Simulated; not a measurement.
**Si₂Ni in I4/mmm**

Space group I4/mmm (No. 139); a = b = 3.313 Å, c = 7.036 Å, α = β = γ = 90.00°

| atom | site | symmetry | x | y | z |
|---|---|---|---|---|---|
| Ni | 2a | 4/mmm | 0.0000 | 0.0000 | 0.0000 |
| Si | 4e | 4mm | 0.0000 | 0.0000 | 0.3320 |

### Question
Generate every atomic position in the conventional cell.

### Answer
6 atoms, in fractional coordinates:

```json
[
 {"atom": "Ni", "x": "0.0000", "y": "0.0000", "z": "0.0000"},
 {"atom": "Ni", "x": "0.5000", "y": "0.5000", "z": "0.5000"},
 {"atom": "Si", "x": "0.0000", "y": "0.0000", "z": "0.3320"},
 {"atom": "Si", "x": "0.0000", "y": "0.0000", "z": "0.6680"},
 {"atom": "Si", "x": "0.5000", "y": "0.5000", "z": "0.1680"},
 {"atom": "Si", "x": "0.5000", "y": "0.5000", "z": "0.8320"}
]
```

The structure was relaxed: PBE, not spin-polarised, no dispersion term. These elements were put into this structure type; it need not be a real phase. Analysis: spglib and pymatgen, 0.01 Å.
